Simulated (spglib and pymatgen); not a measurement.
Simulated powder pattern, Cu Kα, λ = 1.54184 Å (kinematic, ideal powder, no thermal factors, no anomalous dispersion; the 14 strongest lines at most, above 1 %, up to 2θ = 90°):

```json
[
 {"2θ (°)": "22.21", "I/Imax (%)": "14"},
 {"2θ (°)": "24.89", "I/Imax (%)": "25"},
 {"2θ (°)": "28.22", "I/Imax (%)": "16"},
 {"2θ (°)": "30.92", "I/Imax (%)": "100"},
 {"2θ (°)": "31.11", "I/Imax (%)": "82"},
 {"2θ (°)": "32.10", "I/Imax (%)": "46"},
 {"2θ (°)": "32.95", "I/Imax (%)": "11"},
 {"2θ (°)": "40.89", "I/Imax (%)": "25"},
 {"2θ (°)": "45.31", "I/Imax (%)": "16"},
 {"2θ (°)": "47.77", "I/Imax (%)": "30"},
 {"2θ (°)": "51.07", "I/Imax (%)": "12"},
 {"2θ (°)": "55.24", "I/Imax (%)": "11"},
 {"2θ (°)": "61.15", "I/Imax (%)": "21"},
 {"2θ (°)": "61.60", "I/Imax (%)": "14"}
]
```

### Question
Which structure gives this pattern?
A. La5Pb3S, P6₃/mcm (No. 193), a = b = 9.6605 Å, c = 7.1538 Å, α = β = 90.00°, γ = 120.00°
B. PbSO3, Pnma (No. 62), a = 8.0540 Å, b = 5.5703 Å, c = 6.9071 Å, α = β = γ = 90.00°
C. Pb2SeS, R-3m, hexagonal axes (No. 166), a = b = 4.2967 Å, c = 21.0467 Å, α = β = 90.00°, γ = 120.00°
D. LaCrS3, Pnma (No. 62), a = 7.9029 Å, b = 3.8174 Å, c = 13.1760 Å, α = β = γ = 90.00°

### Answer
A, La5Pb3S, P6₃/mcm (No. 193), a = b = 9.6605 Å, c = 7.1538 Å, α = β = 90.00°, γ = 120.00°

Other candidates: Pb2SeS, DFT-relaxed, Materials Project mp-1219926; LaCrS3, DFT-relaxed, Materials Project mp-10328; PbSO3, DFT-relaxed, Materials Project mp-20507.

Structure: Materials Project mp-1188606, relaxed with DFT. Analysis: spglib and pymatgen, 0.01 Å.
